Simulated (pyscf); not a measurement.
Structures and frequencies: ωB97X-D3(BJ)/def2-SVP in PySCF.

Question: For the elementary gas-phase step H₃C–B(F)–F (SMILES CB(F)F) + H₃C–Zn–F (SMILES [CH3][Zn][F]) → F–B(F)–F (SMILES FB(F)F) + H₃C–Zn–CH₃ (SMILES [CH3][Zn][CH3]) (singlet surface; B–C, F–Zn broken, B–F, C–Zn formed), what barrier and reaction energy does ωB97M-D3(BJ)/def2-TZVP give, measured from the separated reactants?

Answer: ΔE‡ = 17.1 kcal/mol, ΔE = -4.8 kcal/mol. Zero-point energy shifts the barrier by +0.5 kcal/mol. It is a four-centre exchange, with an imaginary mode of 253i cm⁻¹. On the reactant side the descent ends in an adduct with a B–F contact, 6.5 kcal/mol under the separated species and 23.7 kcal/mol under the saddle at ωB97X-D3(BJ)/def2-TZVP. What is counted as formed (B–F) is already present as a longer contact in the reactant adduct; forming that adduct is a step of its own. This is the saddle that the search found; another between the same sides may lie lower. Elements up to Kr have no core potential and no relativistic terms here.
